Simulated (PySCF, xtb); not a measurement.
C3H7BO2, SMILES CB(C)C(=O)O.

GFN2-xTB in xtb at its own geometry gives an orbital gap of 3.72 eV and a dipole moment of 2.06 D.

Geometry optimised at B3LYP-D3(BJ)/def2-SVP. One conformer was computed; it need not be the lowest.

**Question.** What does PBE/def2-TZVP in PySCF give? (Estimate from the structure and the level; the computed values follow.)

**Answer.** gap 4.22 eV (levels -6.14 and -1.92 eV), dipole 1.59 D.
